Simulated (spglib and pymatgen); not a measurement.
## CaYBO₄ in Pnma

```cif
data_B4Ca4O16Y4
_chemical_formula_sum 'Ca4 Y4 B4 O16'
_space_group_name_H-M_alt 'Pnma'
_space_group_IT_number 62
_space_group_name_Hall '-P 2ac 2n'
_cell_length_a 10.50486
_cell_length_b 3.64037
_cell_length_c 9.67118
_cell_angle_alpha 90.000
_cell_angle_beta 90.000
_cell_angle_gamma 90.000
loop_
_atom_site_label
_atom_site_type_symbol
_atom_site_symmetry_multiplicity
_atom_site_Wyckoff_symbol
_atom_site_fract_x
_atom_site_fract_y
_atom_site_fract_z
_atom_site_occupancy
Ca1 Ca 4 c 0.08242 0.25000 0.66910 1
Y1 Y 4 c 0.11142 0.25000 0.08874 1
B1 B 4 c 0.20119 0.25000 0.36828 1
O1 O 4 c 0.24828 0.75000 0.00034 1
O2 O 4 c 0.27706 0.25000 0.24947 1
O3 O 4 c 0.06816 0.25000 0.35071 1
O4 O 4 c 0.00634 0.25000 0.88518 1
```

Decompose the zone-centre vibrations into irreducible representations and say which are IR or Raman active.

Point group mmm, 28 atoms in the primitive cell, 84 modes. Γ = 14Ag + 7B1g + 14B2g + 7B3g + 7Au + 14B1u + 7B2u + 14B3u. Acoustic: B1u + B2u + B3u. IR active: 13B1u + 6B2u + 13B3u. Raman active: 14Ag + 7B1g + 14B2g + 7B3g. Silent: 7Au. (Labels as in phonopy's character tables, standard setting.)

Coordinates from mp-1213894 of the Materials Project (computed, not measured). Worked out with spglib and pymatgen to 0.01 Å.
